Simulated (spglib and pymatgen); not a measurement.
Space group Fd-3m, origin choice 1 (No. 227); a = b = c = 10.805 Å, α = β = γ = 90.00°

```
atom  site  symmetry       x       y       z
----  ----  --------  ------  ------  ------
Mg      8a      -43m  0.0000  0.0000  0.0000
In     16d      .-3m  0.6250  0.6250  0.6250
S      32e       .3m  0.3821  0.3821  0.3821
```

Task: How many optical modes are there at Γ, of which symmetry, and which show in IR and Raman spectra?

Result: Point group m-3m, 14 atoms in the primitive cell, 42 modes. Γ = A1g + Eg + T1g + 3T2g + 2A2u + 2Eu + 5T1u + 2T2u. Acoustic: T1u. IR active: 4T1u. Raman active: A1g + Eg + 3T2g. Silent: T1g + 2A2u + 2Eu + 2T2u. (Labels as in phonopy's character tables, standard setting.)

Coordinates from mp-20493 of the Materials Project (computed, not measured). Analysis: spglib and pymatgen, 0.01 Å.
